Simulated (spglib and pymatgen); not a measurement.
This cell was written in a non-standard basis with a shifted origin.

```
CELL_PARAMETERS angstrom
      0.00000     4.87893    -4.87893
     -4.87893     0.00000    -4.87893
      0.00000     4.87893     0.00000
ATOMIC_POSITIONS crystal
  Al 0.81982 0.09415 0.43725
  Al 0.13176 0.28221 0.81337
  Al 0.63176 0.59415 0.81337
  Al 0.94370 0.78221 0.81337
  Pt 0.13176 0.59324 0.12440
  Pt 0.32164 0.09324 0.12440
  Pt 0.44188 0.78312 0.50416
  Pt 0.63176 0.28312 0.12440
```

Task: What is the symmetry of this crystal? Give space group, standard cell and sites.

Result: Cubic, point group 23, Pearson symbol cP8; the primitive cell holds 8 atoms. Sites, in one of the equivalent choices of origin:

Space group P2₁3 (No. 198); a = 4.8789 Å, b = 4.8789 Å, c = 4.8789 Å, α = 90.00°, β = 90.00°, γ = 90.00°

```
atom  site  symmetry       x       y       z
----  ----  --------  ------  ------  ------
Al      4a       .3.  0.8440  0.8440  0.8440
Pt      4a       .3.  0.1551  0.1551  0.1551
```

Structure: Materials Project mp-10904, relaxed with DFT. (spglib and pymatgen; tolerance 0.01 Å.)
